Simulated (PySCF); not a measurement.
Worked example: chemical shift, span and skew from a shielding tensor

(2R)-2-fluorobutan-1-ol (C4H9FO), SMILES CC[C@@H](F)CO. Atoms are numbered in the order given.

```xyz
15

C     -2.3482     0.2146     0.2959
C     -0.9872     0.4943    -0.3356
C      0.1298    -0.3341     0.2700
F     -0.1182    -1.6849     0.0504
C      1.5058    -0.0225    -0.3139
O      1.8919     1.3109    -0.0749
H     -2.6050    -0.8515     0.2008
H     -3.1422     0.8033    -0.1884
H     -2.3490     0.4668     1.3694
H     -1.0152     0.2832    -1.4188
H     -0.7030     1.5534    -0.2276
H      0.1560    -0.1851     1.3684
H      2.2340    -0.7539     0.0853
H      1.4677    -0.1594    -1.4064
H      2.0846     1.4063     0.8647
```
Charge 0, spin multiplicity 1.

Coordinates come from a ωB97X-D3(BJ)/def2-SVP optimisation. The values are those of a single conformer.

GIAO shieldings from PySCF with PBE/pcSseg-1, non-relativistic, no solvent. The symmetric part of the tensor of C2 has the principal values 135.0, 149.0, 162.5 ppm. The same nucleus in TMS has σ = 182.0 ppm at this level (PySCF, at its B3LYP-D3(BJ)/def2-TZVP geometry).

Problem. Work out the isotropic shielding, the ¹³C shift against TMS, the span and the skew.

Solution. 
σ(iso) = (σ11 + σ22 + σ33)/3 = 148.8 ppm. δ = σ(ref) − σ(iso) = 182.0 − (148.8) = 33.2 ppm.
Span Ω = σ33 − σ11 = 27.5 ppm. Skew κ = 3(σ(iso) − σ22)/Ω = -0.02. Tumbling in solution averages the tensor to δ; in a static solid the shielding alone would spread this spin-1/2 line over Ω.
